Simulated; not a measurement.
This concerns the energy of the reaction as written. Reaction: cell B → cell A. The sign is products less reactants.

Cell A: a sheet of composition B3, 3 atoms, hexagonal cell of 3.32 Å (9.6 Å²), symmetry P6/mmm, 0.0 Å thick under 16 Å of vacuum, in-plane vectors relaxed; planes from bottom to top: B3, all atoms in one plane; a model cell; spin state with PBE: no moments, k-point mesh 12×12×1.
```yaml
crystal:
  lattice:
    - [3.32110, 0.00000, 0.00000]
    - [-1.66055, 2.87616, 0.00000]
    - [0.00000, 0.00000, 16.00000]
  atoms:
    - { symbol: B, position: [0.50000, 0.00000, 0.50000] }
    - { symbol: B, position: [0.00000, 0.50000, 0.50000] }
    - { symbol: B, position: [0.50000, 0.50000, 0.50000] }
```

Cell B: a sheet of composition B3, 3 atoms, square cell of 3.10 Å (9.6 Å²), symmetry P4/mmm, 0.0 Å thick under 16 Å of vacuum, in-plane vectors relaxed; planes from bottom to top: B3, all atoms in one plane; a model cell; spin state with PBE: no moments, k-point mesh 12×12×1.
```
B
1.0
    3.09581     0.00000     0.00000
    0.00000     3.09581     0.00000
    0.00000     0.00000    16.00000
B
3
Direct
  0.00000   0.00000   0.50000
  0.50000   0.00000   0.50000
  0.00000   0.50000   0.50000
```

Computed with an electronic-structure code (plane waves, PAW), the program's default PAW set, cutoff 420 eV, 500 eV for r2SCAN. The structures are at rest with PBE; other levels are single points on them. Neutral cells; Fermi-Dirac smearing of at most 0.05 eV in the solids, energies taken to zero width. The lattices are those relaxed with PBE, so at other levels the solids can be strained, which adds to the spread. A dispersion term (D3(BJ), or D4 for r2SCAN) was computed beside these levels and is taken off wherever the name lacks it. Static lattices, no vibrational contributions. Cell A has symmetry P6/mmm and got no random move, so less symmetric positions, which may lie lower, weren't tried. Cell B has symmetry P4/mmm and got no random move, so less symmetric positions, which may lie lower, weren't tried.

Task: Give the value at the level PBE.

Result: -0.21 eV, for cell B → cell A.

Task: List the value at the remaining levels and say how far they part.

Result: 
```json
[
 {"Method": "r2SCAN", "value (eV)": "-0.17", "less PBE": "0.04"}
]
```

The levels span only 0.04 eV, too little to tell them apart.

The program is a first-principles code.
